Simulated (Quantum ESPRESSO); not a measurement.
## CsRb₂AlF₆ (Fm-3m) under strain

```yaml
crystal:
  lattice:
    - [0.00000, 4.64596, 4.64596]
    - [4.64596, 0.00000, 4.64596]
    - [4.64596, 4.64596, 0.00000]
  atoms:
    - { symbol: Cs, position: [0.50000, 0.50000, 0.50000] }
    - { symbol: Rb, position: [0.75000, 0.75000, 0.75000] }
    - { symbol: Rb, position: [0.25000, 0.25000, 0.25000] }
    - { symbol: Al, position: [0.00000, 0.00000, 0.00000] }
    - { symbol: F, position: [0.80186, 0.19814, 0.19814] }
    - { symbol: F, position: [0.19814, 0.80186, 0.80186] }
    - { symbol: F, position: [0.19814, 0.80186, 0.19814] }
    - { symbol: F, position: [0.80186, 0.19814, 0.80186] }
    - { symbol: F, position: [0.19814, 0.19814, 0.80186] }
    - { symbol: F, position: [0.80186, 0.80186, 0.19814] }
```
The geometry is a computed Materials Project entry, not a measured one. It is CsRb2AlF6 in Fm-3m; whether this form has been observed was not checked. Stability against distortions was not tested.

Isotropic strain: all lattice vectors are scaled together, so the volume changes by about three times as much; fractional positions kept.

Method: field gradients by PBE PAW (JTH datasets; density from pw.x of a modified build of Quantum ESPRESSO, gradients reconstructed from it by a script), 22.5 Ha, k-mesh 4×4×4 through Γ. Values are those of the named site's first atom. Cores are frozen. Against all-electron runs on small test molecules, this scheme's |Vzz| missed by −7 % on Al, −6 to +4 % (−29 % in KF) on F. Cs, Rb had no test against all-electron runs. Spin–orbit coupling is left out, a limit on Cs.

```json
[
 {"lattice scale factor": "0.98", "Vzz F (a.u.)": "0.497"},
 {"lattice scale factor": "1", "Vzz F (a.u.)": "0.566"},
 {"lattice scale factor": "1.02", "Vzz F (a.u.)": "0.630"}
]
```
